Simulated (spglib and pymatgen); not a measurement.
K2LiAsF6 in Fm-3m

Space group Fm-3m (No. 225); a = 8.345 Å, b = 8.345 Å, c = 8.345 Å, α = 90.00°, β = 90.00°, γ = 90.00°

```csv
atom,site,symmetry,x,y,z
K,8c,-43m,0.2500,0.2500,0.2500
Li,4b,m-3m,0.5000,0.5000,0.5000
As,4a,m-3m,0.0000,0.0000,0.0000
F,24e,4m.m,0.0000,0.0000,0.2483
```

Q: Describe the stacking of atomic layers parallel to (211) and the surface mesh of an ideal cut.

A: Surface mesh 5.901 Å × 14.454 Å, angle 90.0°, area 85.29 Å². The stacking repeats (up to a lateral shift) every 1.703 Å. Layers (atoms within 0.1 Å grouped), per mesh:

| layer | height (Å) | atoms | formal charge | gap to next (Å) |
|---|---|---|---|---|
| 1 | 0.01 | F4 | -4 | 0.85 |
| 2 | 0.86 | F2 As Li K2 | +4 | 0.85 |

With formal charges K +1, Li +1, As +3, F -1: every repeat unit of whole layers carries a dipole, Tasker type III (polar); the ideal cut needs charge compensation.

The structure is the DFT-relaxed one (GGA, GGA+U or r2SCAN) of Materials Project entry mp-1111928. (spglib and pymatgen; tolerance 0.01 Å.)
